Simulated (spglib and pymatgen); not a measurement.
**BiTeRh in P2₁3**

Space group P2₁3 (No. 198); a = b = c = 6.567 Å, α = β = γ = 90.00°

```
atom  site  symmetry       x       y       z
----  ----  --------  ------  ------  ------
Bi      4a       .3.  0.6310  0.6310  0.6310
Te      4a       .3.  0.3730  0.3730  0.3730
Rh      4a       .3.  0.9939  0.9939  0.9939
```

Problem. Expand the sites to the full conventional cell.

Solution. 12 atoms, in fractional coordinates:

```tsv
atom	x	y	z
Bi	0.1310	0.8690	0.3690
Bi	0.3690	0.1310	0.8690
Bi	0.6310	0.6310	0.6310
Bi	0.8690	0.3690	0.1310
Te	0.1270	0.6270	0.8730
Te	0.3730	0.3730	0.3730
Te	0.6270	0.8730	0.1270
Te	0.8730	0.1270	0.6270
Rh	0.0061	0.4939	0.5061
Rh	0.4939	0.5061	0.0061
Rh	0.5061	0.0061	0.4939
Rh	0.9939	0.9939	0.9939
```

The structure is the DFT-relaxed one (GGA, GGA+U or r2SCAN) of Materials Project entry mp-1227426. (spglib and pymatgen; tolerance 0.01 Å.)
